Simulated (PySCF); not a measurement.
TaBr2, SMILES [Ta]([Br])[Br] (connectivity only; charge and spin as stated), neutral, multiplicity 4. Atoms are numbered in the order given.

```xyz
3

Ta     0.0000     0.0000     0.0000
Br     0.0000     0.0000    -2.4668
Br     0.0000     0.0000     2.4668
```
Charge 0, spin multiplicity 4.

Geometry: B3LYP-D3(BJ)/def2-SVP. The spin state was assumed, not searched. The def2 effective core potentials stand for the cores of Ta; spin–orbit coupling is left out.

The numbers are results of B3LYP-D3(BJ)/def2-SVP (PySCF), not measurements.

Frequencies are harmonic and unscaled.

Modes within 1.5 cm⁻¹ of each other (mostly degenerate sets) share a row, with their intensities summed.

| mode | ν (cm⁻¹) | IR (km/mol) | moving atoms (share of kinetic energy) |
|---|---|---|---|
| 1–2 | 18 | 1.9 | Br 53 %, Ta 47 % |
| 3 | 224 | 0.0 | Br 100 % |
| 4 | 275 | 75.8 | Br 53 %, Ta 47 % |
